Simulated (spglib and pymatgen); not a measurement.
Total pair distribution g(r) of the ideal crystal, all pairs weighted alike, broadened by a Gaussian of σ = 0.08 Å:

```
r (Å) | g(r)
      1.7 |  0.00
      1.8 |  0.03
      1.9 | ##### 0.59
      2.0 | ###################### 2.53
      2.1 | ##################### 2.36
      2.2 | #### 0.49
      2.3 | ## 0.27
      2.4 | ############# 1.50
      2.5 | #################### 2.32
      2.6 | ######## 0.94
      2.7 | ### 0.33
      2.8 | ################ 1.78
      2.9 | ############################## 3.42
      3.0 | ############### 1.75
      3.1 | ##### 0.59
      3.2 | ###### 0.67
      3.3 | #### 0.41
      3.4 | ## 0.26
      3.5 | # 0.10
      3.6 |  0.02
      3.7 | ## 0.21
      3.8 | ####### 0.79
      3.9 | ####### 0.77
      4.0 | ######## 0.96
      4.1 | ################# 1.93
      4.2 | ############# 1.49
      4.3 | ############# 1.44
      4.4 | ############## 1.57
      4.5 | ############ 1.41
      4.6 | ########### 1.26
      4.7 | ####### 0.83
      4.8 | #### 0.42
      4.9 | #### 0.46
      5.0 | ############ 1.33
      5.1 | ########### 1.30
      5.2 | ####### 0.75
      5.3 | ##### 0.59
      5.4 | ######### 1.02
      5.5 | ########## 1.10
      5.6 | ####### 0.80
      5.7 | ######## 0.93
      5.8 | ################ 1.88
      5.9 | ########### 1.30
      6.0 | ###### 0.63
```

Q: To which candidate does the pair distribution belong?
(A) DyCoB4, Pbam (No. 55), a = 5.8853 Å, b = 11.3992 Å, c = 3.3955 Å, α = β = γ = 90.00°
(B) Dy3Co11B4, P6/mmm (No. 191), a = b = 5.0248 Å, c = 9.7557 Å, α = β = 90.00°, γ = 120.00°
(C) Dy(Co2B)6, R-3m, hexagonal axes (No. 166), a = b = 9.3791 Å, c = 7.4087 Å, α = β = 90.00°, γ = 120.00°
(D) Dy(BRh)4, P4₂/nmc, origin choice 1 (No. 137), a = b = 5.3426 Å, c = 7.4625 Å, α = β = γ = 90.00°

A: B, Dy3Co11B4, P6/mmm (No. 191), a = b = 5.0248 Å, c = 9.7557 Å, α = β = 90.00°, γ = 120.00°

Other candidates: DyCoB4, DFT-relaxed, Materials Project mp-1212868; Dy(Co2B)6, DFT-relaxed, Materials Project mp-1106057; Dy(BRh)4, DFT-relaxed, Materials Project mp-1105740.

Structure: Materials Project mp-30907, relaxed with DFT. Worked out with spglib and pymatgen to 0.01 Å.
